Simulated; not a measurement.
# The gap of Ca2NbAlS3O3 (double perovskite-derived) (R3m): a ladder of methods and an error budget, part 2 of 2

The study climbs from cheap functionals to G0W0 on Ca2NbAlS3O3 (double perovskite-derived) (R3m) and then asks what each convergence step is worth.

Density functionals, hybrids, G0W0, plane waves, PAW. Known limits of the many-body steps: not at the basis limit; mesh may overstate the screening; no spin-orbit coupling; coarse k mesh.

So far. Step 3 (PBE bands): The gap is indirect, with the least direct gap 0.014 eV higher. The relaxed cell has a = 6.043, c = 15.301 Å (conventional setting).

In doubt: masses and optical values from hybrid runs of this build are listed as unsure, which bears on the screening that GW takes from such a start.

**4. PBE+SOC**

The many-body steps leave out spin-orbit coupling, so its effect is taken from a two-component run, with twice the bands.

This step: DFT, PBE with spin-orbit coupling, plane waves, PAW; PAW set soft_1.

Input file input.yaml:

```yaml
crystal:
  lattice:
    - [3.0216881574, 1.7445724711, 5.100479631]
    - [-3.0216881574, 1.7445724711, 5.100479631]
    - [0.0, -3.4891449422, 5.100479631]
  atoms:
    - { symbol: Ca, position: [0.7568350626, 0.7568350626, 0.7568350626] }
    - { symbol: Ca, position: [0.2289169269, 0.2289169269, 0.2289169269] }
    - { symbol: Al, position: [1.0282501309, 0.0282501309, 0.0282501309] }
    - { symbol: Nb, position: [0.4763475797, 0.4763475797, 0.4763475797] }
    - { symbol: O, position: [0.7678334106, 0.2468049473, 0.2468049473] }
    - { symbol: S, position: [0.7539247535, 0.7539247535, 0.2403574877] }
    - { symbol: O, position: [0.2468049473, 0.2468049473, 0.7678334106] }
    - { symbol: S, position: [0.2403574877, 0.7539247535, 0.7539247535] }
    - { symbol: O, position: [0.2468049473, 0.7678334106, 0.2468049473] }
    - { symbol: S, position: [0.7539247535, 0.2403574877, 0.7539247535] }
kpoints:
  mp_grid: { grid: [6, 6, 6] }
  band_path:
    path:
      - [0.0, 0.0, 0.0]
      - [-0.5, -0.5, -0.5]
      - [-0.75, -0.5, -0.25]
      - [-0.5, -0.25, 0.25]
      - [-0.5, 0.0, 0.0]
      - [-0.375, 0.0, 0.375]
      - [-0.625, -0.375, 0.0]
      - [-0.5, -0.5, 0.0]
      - [-0.05, -0.05, 0.0]
    npoints: 1
hamiltonian:
  xc: pbe
  pseudopotentials: { kind: paw_fr, paw: { folder: soft_1 } }
scf:
  occupations: { method: fermi_dirac, width: 0.02 }
  n_extra_bands: 14
magnetization:
  noncollinear: true
  spin_orbit: true
output:
  eigenvalues: true
  forces: true
  stress: true
```

Run with:

```bash
> dft run input.yaml --threads 2 --pin off --max-ram 92160MiB --backend cuda --events-out ev --progress --plain --runs-dir out --devices 1 --max-vram 13GiB
```

Numbers of over 12 decimals in the logs are rounded to 6 here.

The program printed:

```text
[...]
GPUs: using 1 of 1 available (devices: 1).
[...]
non-collinear run that drives no moment, with spin-orbit: no starting moment large enough to seed its density (crystal.atoms[].spin), no starting occupations that ask for one, no magnetisation constraint and no magnetic field, so the semilocal B_xc is pinned to zero
[...]
k-point 0: bands = [... 68 lower, 9.4477, 9.4477, 9.4852, 9.4852, 9.7839, 9.7839, 9.9914, 9.9914, ... 10 higher]
  k-point 1: bands = [... 68 lower, 8.8331, 8.8354, 9.4391, 9.4445, 9.9064, 9.9388, 10.1821, 10.1864, ... 10 higher]
  k-point 2: bands = [... 68 lower, 8.0511, 8.0519, 9.3421, 9.3439, 9.9851, 9.9924, 10.4427, 10.4566, ... 10 higher]
  k-point 31: bands = [... 68 lower, 9.2644, 9.2644, 9.3196, 9.3196, 9.8673, 9.8673, 10.2969, 10.2969, ... 10 higher]
[key lines of the parts left out:]
SCF converged after 11 iterations
Magnetization: |M| = 0.0000 μB,  M = (+0.0000, +0.0000, +0.0000) μB
Free energy (F): -13144.533406 eV
Fermi energy:    9.643387 eV
P = ⅓ Tr σ = -0.0726 GPa (-0.726 kbar)
```

It took 8.1 s on 1 × NVIDIA H100 80GB HBM3 (shared by 6 runs) with 2 threads of AMD EPYC 7R13 (Zen 3), shared host; peak memory 1.1 GiB.

Numbers from this step:

| Item | Value |
| --- | --- |
| pressure | -0.07263 GPa |
| gap | 0.2954 eV |
| valence top at | k = (-0.050, -0.050, 0.000) |
| conduction bottom at | Γ |
| least direct gap | 0.2988 eV |

The gap stands −0.01 eV against PBE.

**5. HSE06**

The screened hybrid is the usual rung above semilocal functionals: a quarter of exact exchange, cut off beyond a few ångström.

This step: DFT, HSE06, plane waves, PAW; PAW set soft_1.

Changes to input.yaml since step 4:

```diff
@@ -17,3 +17,3 @@
 kpoints:
-  mp_grid: { grid: [6, 6, 6] }
+  mp_grid: { grid: [4, 4, 4] }
   band_path:
@@ -31,13 +31,12 @@
 hamiltonian:
-  xc: pbe
-  pseudopotentials: { kind: paw_fr, paw: { folder: soft_1 } }
+  xc: hse06
+  pseudopotentials: { kind: paw, paw: { folder: soft_1 } }
 scf:
-  occupations: { method: fermi_dirac, width: 0.02 }
-  n_extra_bands: 14
-magnetization:
-  noncollinear: true
-  spin_orbit: true
+  occupations: { method: fixed }
+  n_extra_bands: 7
 output:
   eigenvalues: true
-  forces: true
-  stress: true
+  write_density: true
+  write_potential: true
+  elf: true
+  volumetric_format: npy
```

The program printed:

```text
[...]
GPUs: using 1 of 1 available (devices: 1).
[...]
davidson cushion auto → on  (no smearing: the cushion is to keep the highest requested band from converging to the state above it; pin scf.eigensolver.cushion to override)
[...]
GPU FFT provider: cuFFT
GPU libraries: cuBLAS 13.8.2, cuFFT 12.4.0, cuSOLVER 12.3.4
Crystal: 10 atoms, lattice volume = 161.325 Å³
Basis set: ecut = 420 eV, 3173 PW (Γ)
[...]
Fermi energy:    9.124010 eV
[...]
--- Band table (eV; the first three rows and the last of 13) ---
  k-point 0: bands = [... 32 lower, 6.5587, 8.9547, 9.1240, 9.1240, 10.0199, 10.2102, 10.2102, 11.4382, ... 3 higher]
  k-point 1: bands = [... 32 lower, 6.4239, 7.8057, 7.8975, 8.9903, 10.2147, 10.6000, 10.7291, 11.9192, ... 3 higher]
  k-point 2: bands = [... 32 lower, 6.4968, 6.6583, 6.8683, 8.8897, 10.2460, 10.8814, 11.0009, 12.3324, ... 3 higher]
  k-point 12: bands = [... 32 lower, 5.5077, 8.7963, 8.9007, 8.9007, 10.0958, 10.6132, 10.6132, 12.9415, ... 3 higher]
[key lines of the parts left out:]
Free energy (F): -13148.516594 eV
```

The job ended after 38 s (1 × NVIDIA H100 80GB HBM3 (shared by 6 runs) with 2 threads; peak memory 1.4 GiB).

This step gave:

* gap: 0.8959 eV
* valence top at: Γ
* conduction bottom at: Γ
* least direct gap: 0.8959 eV

The gap stands +0.59 eV against PBE.

**6. G0W0, 4×4×4 mesh, 205 empty bands, screening to 68 eV, PAW set soft_1 files**

Now the one-shot GW correction: screening in the RPA, then the self-energy of the levels asked for. This step takes PAW set soft_1 files.

This step: G0W0 on PBE, plane waves, PAW; PAW set soft_1.

Changes to input.yaml since step 5:

```diff
@@ -18,16 +18,4 @@
   mp_grid: { grid: [4, 4, 4] }
-  band_path:
-    path:
-      - [0.0, 0.0, 0.0]
-      - [-0.5, -0.5, -0.5]
-      - [-0.75, -0.5, -0.25]
-      - [-0.5, -0.25, 0.25]
-      - [-0.5, 0.0, 0.0]
-      - [-0.375, 0.0, 0.375]
-      - [-0.625, -0.375, 0.0]
-      - [-0.5, -0.5, 0.0]
-      - [-0.05, -0.05, 0.0]
-    npoints: 1
 hamiltonian:
-  xc: hse06
+  xc: pbe
   pseudopotentials: { kind: paw, paw: { folder: soft_1 } }
@@ -35,8 +23,7 @@
   occupations: { method: fixed }
-  n_extra_bands: 7
-output:
-  eigenvalues: true
-  write_density: true
-  write_potential: true
-  elf: true
-  volumetric_format: npy
+gw:
+  n_empty_bands: 205
+  ecut_chi: 68
+  qp_bands: [v3, c3]
+  qp_kpoints: band_edges
+  screening: { model: contour_deformation }
```

The program printed:

```text
GPUs: using 1 of 1 available (devices: 1).
[...]
GPU FFT provider: cuFFT
GPU libraries: cuBLAS 13.8.2, cuFFT 12.4.0, cuSOLVER 12.3.4
Crystal: 10 atoms, lattice volume = 161.325 Å³
Basis set: ecut = 420 eV, 3173 PW (Γ)
Bands: 46, of which v1, the nominal top of the filled ones, is band 36 counted from 1 (35 counted from 0)
Symmetry: 6 space group operations
[...]
k-points: 13 of 64 (time reversal used)
[...]
1    35      8.4343   -18.5970     2.5785   -16.0389  0.6480     8.4547     8.4547  root
[...]
12    36      9.2992   -18.0775     1.7088   -16.4658  0.6730     9.3952     9.3963  root
    12    37      9.8512   -12.8011    -4.4659   -17.8729  0.6640    10.5081    10.4572  root
    12    38     10.3041   -13.0782    -4.6218   -18.3791  0.6287    10.9896    10.9832  root
    12    39     10.3041   -13.0782    -4.6218   -18.3791  0.6287    10.9896    10.9832  root
[key lines of the parts left out:]
SCF converged after 11 iterations
Free energy (F): -13143.398392 eV
Fermi energy:    9.470370 eV
```

The job ended after 14 s (1 × NVIDIA H100 80GB HBM3 (shared by 6 runs) with 2 threads; peak memory 1.4 GiB).

This step gave:

```yaml
bands_summed: 241
rpa_eps_infinity_on_this_mesh_eigenvalues: 6.246, 75.81, 75.81
plane_waves_in_the_screening_matrix: 181
g0w0_gap_on_the_mesh: 0.7337 eV
k_of_the_valence_top: 0, 0, 0
k_of_the_conduction_bottom: 0, 0, 0
starting_gap_on_the_mesh: 0.2986 eV
least_direct_g0w0_gap_on_the_computed_points: 0.7337 eV
```

The gap on the mesh goes from 0.30 eV to 0.73 eV, a correction of +0.44 eV. Between the two edge states, bare exchange in place of the xc potential would open the gap by 5.78 eV, and correlation takes back 5.34 eV.

**7. G0W0, 4×4×4 mesh, 811 empty bands, screening to 170 eV, PAW set soft_1 files**

Bands and screening cutoff are moved together, since each hides the error of the other.

Changes to input.yaml since step 6:

```diff
@@ -24,4 +24,4 @@
 gw:
-  n_empty_bands: 205
-  ecut_chi: 68
+  n_empty_bands: 811
+  ecut_chi: 170.0
   qp_bands: [v3, c3]
```

The program printed:

```text
GPUs: using 1 of 1 available (devices: 1).
[...]
GPU FFT provider: cuFFT
GPU libraries: cuBLAS 13.8.2, cuFFT 12.4.0, cuSOLVER 12.3.4
Crystal: 10 atoms, lattice volume = 161.325 Å³
Basis set: ecut = 420 eV, 3173 PW (Γ)
Bands: 46, of which v1, the nominal top of the filled ones, is band 36 counted from 1 (35 counted from 0)
Symmetry: 6 space group operations
[...]
k-points: 13 of 64 (time reversal used)
[...]
GPU buffer pool allocated for 91125 grid points (all kernels)
[...]
SCF iter   1: F=—  HF=-13148.372283 eV  |F-HF|=—  |Δ(HF+E_count)|=         —  Δρ=7.64e-2  dr2=1.75e1  ethr=3.10e-3  ⟨swp⟩=8.2  Hψ=3378  notcnv=0  defer=88
[...]
SCF iter  11: F=-13143.398392 eV  HF=-13143.398392 eV  |F-HF|=1.10e-9  |Δ(HF+E_count)|=   3.13e-8  Δρ=1.49e-6  dr2=6.93e-9  ethr=1.39e-10  ⟨swp⟩=2.2  Hψ=1183  notcnv=0
SCF 1 converged in 11 iterations: F = -13143.398392 eV  dr2 = 6.93e-9
[...]
G₀W₀ screening: q 1/13
[... further progress lines ...]
[...]
SCF converged after 11 iterations
Free energy (F): -13143.398392 eV
[...]
Internal energy: -13143.398392 eV  (E = F + TS)
E sigma→0 (E₀):  -13143.398392 eV
Fermi energy:    9.470370 eV
[...]
--- Band table (eV; the first three rows and the last of 13) ---
  k-point 0: bands = [... 32 lower, 7.3228, 9.4282, 9.4704, 9.4704, 9.7689, 10.0001, 10.0001, 11.0399, ... 6 higher]
  k-point 1: bands = [... 32 lower, 7.1717, 8.3120, 8.4343, 9.4017, 9.9535, 10.3161, 10.4390, 11.4503, ... 6 higher]
  k-point 2: bands = [... 32 lower, 7.2228, 7.3753, 7.5620, 9.3108, 9.9816, 10.5494, 10.6567, 11.8338, ... 6 higher]
  k-point 12: bands = [... 32 lower, 6.2849, 9.2767, 9.2992, 9.2992, 9.8512, 10.3041, 10.3041, 12.3156, ... 6 higher]
[...]
`?` marks the rows in doubt; gw_qp.tsv's column doubts and the gw_qp event give each row's grounds
[...]
0    34      9.4282   -18.5202     1.9253   -16.1114  0.6776     8.9254     8.9446  root
     0    35      9.4704   -17.3840     0.5100   -16.6564  0.6712     9.2462     9.2528  root
     0    36      9.4704   -17.3840     0.5100   -16.6564  0.6712     9.2462     9.2528  root
     0    37      9.7689   -12.3539    -4.7324   -17.4028  0.6679    10.0948    10.0854  root
     0    38     10.0001   -13.4582    -3.8476   -17.4794  0.6615    10.1782    10.1736  root
     0    39     10.0001   -13.4582    -3.8476   -17.4794  0.6615    10.1782    10.1736  root
     1    34      8.3120   -18.2681     1.9347   -15.9794  0.6748     7.9942     7.9580  root
     1    35      8.4343   -18.5970     2.1760   -16.0389  0.6388     8.0874     8.0522  root
     1    36      9.4017   -18.0635     1.4365   -16.2565  0.6707     9.0192     9.0313  root
     1    37      9.9535   -12.7769    -4.8085   -17.9126  0.6555    10.2932    10.2806  root
     1    38     10.3161   -12.7305    -4.8591   -17.8423  0.6342    10.5804    10.5688  root
     1    39     10.4390   -13.2001    -4.8463   -18.3033  0.6218    10.7061    10.6959  root
     2    34      7.3753   -19.7231     3.0282   -16.2591  0.6476     6.9494     6.9395  root
     2    35      7.5620   -19.6872     2.9589   -16.3520  0.6376     7.1844     7.1857  root
     2    36      9.3108   -18.1195     1.5401   -16.2108  0.6666     8.9283     8.9423  root
     2    37      9.9816   -12.6524    -4.8577   -17.8361  0.6543    10.3215    10.3075  root
     2    38     10.5494   -12.9487    -5.2780   -18.4892  0.6112    10.8234    10.8119  root
     2    39     10.6567   -13.3471    -5.2799   -18.9115  0.6184    10.9643    10.9413  root
     3    34      8.2317   -17.9878     2.0701   -15.5056  0.7283     7.8229     7.8195  root
     3    35      8.2757   -18.0215     1.8219   -15.8415  0.7083     7.9358     7.9176  root
     3    36      9.3969   -18.1963     1.5483   -16.2856  0.6709     9.0230     9.0345  root
     3    37      9.9122   -12.8172    -4.8753   -18.0252  0.6570    10.2566    10.2450  root
     3    38     10.3717   -12.8602    -4.8116   -17.9298  0.6279    10.6429    10.6297  root
     3    39     10.5739   -13.6391    -4.9424   -18.8486  0.6102    10.8504    10.8410  root
[...]
7    37      9.8420   -12.6675    -4.7535   -17.7350  0.6611    10.1669    10.1560  root ?
[...]
10    38     10.4301   -13.1513    -4.9730   -18.3986  0.6156    10.7191    10.7043  root
    10    39     10.6942   -13.7214    -5.1390   -19.1372  0.6107    10.9897    10.9710  root
    12    34      9.2767   -18.0863     1.9227   -15.6715  0.6729     8.7539     8.7846  root
    12    35      9.2992   -18.0775     1.3226   -16.4658  0.6664     8.9810     9.0101  root
    12    36      9.2992   -18.0775     1.3226   -16.4658  0.6664     8.9810     9.0101  root
    12    37      9.8512   -12.8011    -4.7843   -17.8729  0.6590    10.1648    10.1388  root
    12    38     10.3041   -13.0782    -4.9722   -18.3791  0.6197    10.6332    10.6328  root
    12    39     10.3041   -13.0782    -4.9722   -18.3791  0.6197    10.6332    10.6328  root
```

It took 83 s on 1 × NVIDIA H100 80GB HBM3 (shared by 6 runs) with 2 threads; peak memory 3.4 GiB; 2.1 min of CPU time.

Numbers from this step:

- bands summed: 847
- RPA ε∞ on this mesh (eigenvalues): 6.185, 74.10, 74.10
- plane waves in the screening matrix: 839
- q-points in the mesh: 64
- G0W0 gap on the mesh: 0.8326 eV
- k of the valence top: 0, 0, 0
- k of the conduction bottom: 0, 0, 0
- starting gap on the mesh: 0.2986 eV
- Z at the valence top: 0.6712
- Z at the conduction bottom: 0.6679
- least direct G0W0 gap on the computed points: 0.8326 eV

Against the run with 4×4×4 mesh, 205 empty bands, screening to 68 eV, PAW set soft_1 files, the gap moves by +0.10 eV.

Limits: finite bands, cutoff and mesh; mesh may overstate the screening; no spin-orbit coupling; coarse k mesh. v1 is the top filled band, c1 the lowest empty one. The levels before and after the correction (eV, zero at the valence-band top of each column):

```
           conduction bottom  valence top
Kohn-Sham               0.30         0.00
     G0W0               0.83         0.00
```

```
             level  occupation  energy (eV)
Kohn-Sham     Γ v3           2       -0.042
Kohn-Sham  Γ v2-v1           2        0.000
Kohn-Sham     Γ c1           0        0.299
Kohn-Sham  Γ c2-c3           0        0.530
     G0W0     Γ v3           2       -0.308
     G0W0  Γ v2-v1           2        0.000
     G0W0     Γ c1           0        0.833
     G0W0  Γ c2-c3           0        0.921
```

The parts of the quasiparticle energy at the two band edges (eV; QP = start + Σx + Σc − Vxc):

```
      run               edge  start      Σx     Σc     Vxc     Z     QP
241 bands        valence top   9.47  -17.38   0.91  -16.66  0.68   9.66
241 bands  conduction bottom   9.77  -12.35  -4.43  -17.40  0.67  10.39
847 bands        valence top   9.47  -17.38   0.51  -16.66  0.67   9.25
847 bands  conduction bottom   9.77  -12.35  -4.73  -17.40  0.67  10.09
```

**8. G0W0@HSE06, 4×4×4 mesh, 377 empty bands, screening to 102 eV, PAW set soft_1 files**

The same correction from a different start measures what one shot leaves open. Bands and cutoff are not those of the step before, so part of the change comes from them.

This step: G0W0 on HSE06, plane waves, PAW; PAW set soft_1.

Changes to input.yaml since step 7:

```diff
@@ -19,3 +19,3 @@
 hamiltonian:
-  xc: pbe
+  xc: hse06
   pseudopotentials: { kind: paw, paw: { folder: soft_1 } }
@@ -24,4 +24,4 @@
 gw:
-  n_empty_bands: 811
-  ecut_chi: 170.0
+  n_empty_bands: 377
+  ecut_chi: 102
   qp_bands: [v3, c3]
```

The program printed:

```text
GPUs: using 1 of 1 available (devices: 1).
[...]
GPU FFT provider: cuFFT
GPU libraries: cuBLAS 13.8.2, cuFFT 12.4.0, cuSOLVER 12.3.4
Crystal: 10 atoms, lattice volume = 161.325 Å³
Basis set: ecut = 420 eV, 3173 PW (Γ)
Bands: 46, of which v1, the nominal top of the filled ones, is band 36 counted from 1 (35 counted from 0)
Symmetry: 6 space group operations
[...]
k-points: 13 of 64 (time reversal used)
[...]
1    34      7.8058   -18.2496     1.9852   -16.3547  0.6906     7.8953     7.8961  root
     1    35      7.8975   -18.4983     2.1602   -16.4066  0.7084     7.9656     7.9660  root
[...]
12    36      8.9007   -18.2348     1.4958   -16.7940  0.7369     8.9556     8.9557  root
    12    37     10.0957   -12.2761    -4.4435   -17.0079  0.7267    10.3880    10.3840  root
    12    38     10.6132   -12.6663    -4.6368   -17.6193  0.7137    10.9357    10.9293  root
    12    39     10.6132   -12.6663    -4.6368   -17.6193  0.7137    10.9357    10.9293  root
[key lines of the parts left out:]
Free energy (F): -13148.516594 eV
Fermi energy:    9.124011 eV
```

Elapsed: 90 s, on 1 × NVIDIA H100 80GB HBM3 (shared by 6 runs) with 2 threads; peak memory 2.2 GiB; 2 min of CPU time.

This step gave:

* bands summed: 413
* RPA ε∞ on this mesh (eigenvalues): 4.679, 15.24, 15.24
* plane waves in the screening matrix: 357
* G0W0 gap on the mesh: 1.148 eV
* k of the valence top: 0, 0, 0
* k of the conduction bottom: 0, 0, 0
* starting gap on the mesh: 0.8958 eV
* least direct G0W0 gap on the computed points: 1.148 eV

Against the run with 4×4×4 mesh, 811 empty bands, screening to 170 eV, PAW set soft_1 files on PBE, the gap moves by +0.32 eV, while the start moved by +0.60 eV.

**9. The ladder**

Times are wall times on 1 × NVIDIA H100 80GB HBM3 (shared by 6 runs) with 2 threads of AMD EPYC 7R13 (Zen 3), shared host, good to a factor of about two. G0W0 rows are gaps on the mesh, lowered by the amount that the mesh misses the start's edges, a rough step that assumes the same correction there.

```
                       level  gap (eV)  least direct gap (eV)   time
                         PBE      0.30                   0.32   11 s
                     PBE+SOC      0.30                   0.30  8.1 s
                       HSE06      0.90                   0.90   38 s
  G0W0@PBE (205 empty bands)      0.73                      -   14 s
  G0W0@PBE (811 empty bands)      0.83                      -   83 s
G0W0@HSE06 (377 empty bands)      1.15                      -   90 s
```

**10. Adding up the best estimate**

```
                                                                   term      eV  running total (eV)
                                             G0W0 on the mesh, top rung   0.833               0.833
to the limit, by a line in one over the bands through the two top rungs  +0.039               0.872
                                            spin-orbit change, from PBE  −0.009               0.863
```

**11. Outcome**

```json
{
  "PBE gap": "0.30 eV, indirect (only 14 meV under the direct gap)",
  "HSE06": "0.90 eV",
  "G0W0, top rung on the mesh": "0.83 eV",
  "best estimate, G0W0@PBE with spin-orbit change": "0.86 eV",
  "GW settings of the top rung": "4×4×4 mesh, 811 empty bands, screening to 170 eV, PAW set soft_1 files",
  "known limits": "one-shot GW, static lattice; one k mesh, untested; mesh may overstate the screening; coarse k mesh"
}
```

What this shows: The best estimate for G0W0@PBE is 0.86 eV, indirect (only 3 meV under the direct gap) by PBE+SOC, against 0.30 eV at the start (both with spin-orbit coupling). The limit rests on the two highest rungs, unchecked by another pair. Among the functionals HSE06 comes nearest: +0.02 eV from the estimate without its spin-orbit term (0.87 eV). All runs took 4.7 min, 66 % of it in G0W0. The 4×4×4 mesh is coarse for this cell (its supercell is 25 Å along the shortest edge). The RPA ε∞ on it, from the PBE start, is 6.18 and 74.10; such meshes misread the long-range screening, most where the gap is narrow. The RPA ε∞ on this mesh reaches over 25; with a narrow direct gap a coarse mesh can overstate it, and the correction is then too small.

[Paths, hosts, dates, memory and timing lines, banners, echoed tables and standing remarks are left out of the program output.]

[Logs are printed without paths, hosts, clocks, repeated set-up lines and the standing remarks that a program may print on its own settings, such as how far it seeks lower states.]

[Runs of the session that timed out or met a known fault of the program may be left out.]

[Cells called generated may have been cut or substituted from an entry of the Crystallography Open Database or the Materials Project.]

[Hosts, paths, dates, database ids (printed as entryN), source tags and the programs' standing remarks are cut or masked in the printed files.]
